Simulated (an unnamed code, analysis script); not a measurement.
# EuCd2P2: anisotropy constants by hand

How hard a magnet is EuCd2P2 at this level? Work out the anisotropy constant and what follows from it.

Calculated with the unnamed code; PBEsol with U = 6 eV on Eu f (ortho-atomic projectors), PAW set soft_1 (files made for PBE).

## 1. Starting point

It takes space group P-3m1 (No. 164, trigonal). The conventional cell has a = 4.340 Å, b = 4.340 Å, c = 7.133 Å, α = 90.00°, β = 90.00°, γ = 120.00°. Nearest to Eu lie 6 P at 3.06 Å. Nearest to Cd lie 4 P at 2.64 to 2.79 Å. Nearest to P lie 4 Cd at 2.64 to 2.79 Å and 3 Eu at 3.06 Å. Farther neighbours are not listed.

Coordinates:

```cif
data_structure
_symmetry_space_group_name_H-M 'P 1'
_symmetry_Int_Tables_number 1
_cell_length_a 4.3397
_cell_length_b 4.3397
_cell_length_c 7.1326
_cell_angle_alpha 90.000
_cell_angle_beta 90.000
_cell_angle_gamma 120.000
_cell_volume 116.33
loop_
_atom_site_label
_atom_site_type_symbol
_atom_site_fract_x
_atom_site_fract_y
_atom_site_fract_z
_atom_site_occupancy
Eu1 Eu 0.00000 0.00000 0.00000 1
Cd2 Cd 0.66667 0.33333 0.36159 1
Cd3 Cd 0.33333 0.66667 0.63841 1
P4 P 0.66667 0.33333 0.75297 1
P5 P 0.33333 0.66667 0.24703 1
```

The cell comes from the Materials Project, a database of computed structures, and the real compound, where it exists, may take another one.

## 2. One of the runs

input.yaml

```yaml
crystal:
  lattice:
    - [4.3397285508, 0.0, 0.0]
    - [-2.1698642754, 3.7583151705, 0.0]
    - [0.0, 0.0, 7.13261692]
  atoms:
    - { symbol: Eu, position: [0.0, 0.0, 0.0], spin: 6.88, spin_axis: [0.0, 0.0, 1.0] }
    - { symbol: Cd, position: [0.66666667, 0.33333333, 0.36159118] }
    - { symbol: Cd, position: [0.33333333, 0.66666667, 0.63840882] }
    - { symbol: P, position: [0.66666667, 0.33333333, 0.75297234] }
    - { symbol: P, position: [0.33333333, 0.66666667, 0.24702766] }
kpoints:
  mp_grid: { grid: [7, 7, 4] }
hamiltonian:
  xc: pbesol
  hubbard:
    projectors: ortho-atomic
    sites: [{ species: Eu, l: f, u_eff: 6.0 }]
  pseudopotentials: { kind: paw_fr, paw: { folder: soft_1 }, xc_functional: pbe }
scf:
  occupations: { method: fermi_dirac, width: 0.05 }
  max_iter: 120
  convergence: { dr2_threshold: 1.0e-08 }
basis:
  ecutwfc: 420.0
magnetization:
  noncollinear: true
  spin_orbit: true
output:
  hubbard: { sites: [{ species: Eu, l: f }] }
```

Command:

```console
$ dft run input.yaml --threads 2 --pin off --max-ram 5632MiB --backend cpu --events-out ev --progress --plain --runs-dir out
```

Numbers of over 12 decimals in the logs are rounded to 6 here.

Output:

```text
Engine: dft, aarch64-unknown-linux-gnu
Pseudopotentials: kind: paw_fr
Pseudopotential: Eu, paw, valence charge 17, recommended cutoff 420 eV (normal), soft_1/Eu.paw
Pseudopotential: Cd, paw, valence charge 20, recommended cutoff 420 eV (normal), soft_1/Cd.paw
Pseudopotential: P, paw, valence charge 5, recommended cutoff 420 eV (normal), soft_1/P.paw
Functional definition: PBEsol
[...]
--- Occupation matrices: 1 shell (run DFT+U table (ortho-atomic); ε = 2.96e-3) ---
  Eu0 f_4F: site group D3d (-3m)
  Eu0 f_4F spinor Tr n = 6.9616  λ = 0.000 0.001 0.001 0.001 0.003 0.003 0.003 0.989 0.990 0.990 0.994 0.994 0.995 0.996  [7× z3 0.14 E1/2u(0.71) | 3× y(3x2-y2) 0.28 E1/2u(0.67) | 4× x(x2-3y2) 0.23 E1/2u(0.75)]
  Tr n, λ and their labels are of the run-group-symmetrised matrices; stabiliser: 12 of 24 elements of G0×{1,Θ} (closed), max defect 2.3e-15 at τ = 6.3e-4
[key lines of the parts left out:]
SCF converged after 15 iterations
Magnetization: |M| = 6.9579 μB,  M = (+0.0000, +0.0000, +6.9579) μB
Free energy (F): -26530.358298 eV
Fermi energy:    10.928821 eV
```

The job ended after 1.8 min (2 threads of Arm Neoverse V1, shared host; peak memory 1.2 GiB; 3.5 min of CPU time).

## 3. The energies

The runs differ in the direction of the moments alone; energies count from the first direction, for a cell with a net spin moment of 6.96 μB.

| moments | E on 5×5×3 (meV) | E on 7×7×4 (meV) |
| --- | --- | --- |
| [001] | 0.0 | 0 |
| [100] | -0.0303 | -0.0392 |
| [120] | -0.0303 | -0.0392 |
| 45 degrees from [001] | ? | ? |

Wanted: E on 7×7×4 for the direction «45 degrees from [001]».

## 4. The model

With one unique axis the lowest term is E = K₁ sin²θ, θ measured from the first direction. At 90° this gives K₁ = -0.0392 meV a cell, and at 45° E = K₁/2 = -0.0196 meV.

## 5. In the units of magnets

The cell holds 116.3 Å³, and 1 meV/Å³ is 160.2 MJ/m³, so K₁ = -0.0392/116.3 × 160.2 = -0.0540 MJ/m³. One μB in 1 Å³ gives μ₀M = 11.654 T, so the spin moment makes μ₀M = 6.96/116.3 × 11.654 = 0.697 T.

## 6. What came out

| Quantity | Value |
| --- | --- |
| K₁ | -0.0392 meV a cell |
| predicted | -0.0196 meV |
| computed | -0.0181 meV |
| K₁ a volume | -0.0540 MJ/m³ |

**Reading.** The model predicts -0.0196 meV, and the run gave -0.0181 meV. With a second term K₂ sin⁴θ the two angles give K₂ = 4 (E(90°)/2 − E(45°)) = -0.0060 meV. From the coarser mesh to the finer, E([100]) goes from -0.0303 to -0.0392 meV; over all meshes run it spans -0.039 to -0.030 meV. All of this holds for the ferromagnetic order; whether the real compound orders so is not tested.

[Logs and program files are shortened in this print: banners, set-up blocks, solver, clock and traceback lines can be left out without a mark of their own.]

[Logs are printed without paths, hosts, clocks, repeated set-up lines and the standing remarks that a program may print on its own settings, such as how far it seeks lower states.]

[Hosts, paths, dates, database ids (printed as entryN), source tags and the programs' standing remarks are cut or masked in the printed files.]
